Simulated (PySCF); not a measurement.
Gas-phase reaction: 2 NaBr → Na2 + Br2

Energies from PySCF, thermal terms from the rigid-rotor harmonic-oscillator model, ideal gas at 1 bar. The comparison is the NASA 1993 polynomial table, which mixes measured and estimated data. After a fit of one offset per element over all species, the range-separated, M06-2X, PBE0/def2-QZVP and CCSD(T)/def2-TZVPP enthalpies, where run, lie to one side of the table for Na2 (-22 kJ/mol): a fault of the table's entry, another state or a shared error of the levels is possible; this was not checked at source. † marks an energy on the PBE0/def2-TZVP geometry and frequencies. MP2 freezes the core. All species are closed-shell singlets. For Na the outer core is correlated in a valence basis, which is rough. Br: all electrons, no relativistic terms. MP2 isn't extrapolated to the basis-set limit; its ΔH°(298 K) is 479.7 kJ in def2-SVP and 471.1 kJ in def2-TZVPP. The harmonic model lacks anharmonicity and excited electronic states, which grow with temperature; levels with a mode under 35 cm⁻¹ are left out. The table's entry may be an old estimate for NaBr, Na2 (not checked at source).

log10 K (1 bar standard state):

```csv
T (K),table,M06-2X/def2-TZVP†,MP2/def2-SVP†,MP2/def2-TZVPP†
500,-48.5,-48.6,-50.5,-49.6
800,-30.4,-30.5,-31.7,-31.1
1000,-24.4,-24.5,-25.4,-25.0
1600,-15.4,-15.4,-16.0,-15.7
2500,-10.0,-10.0,-10.4,-10.2
```
Ten kJ in ΔG° is worth 1.04 decades in K at 500 K and 0.21 at 2500 K.
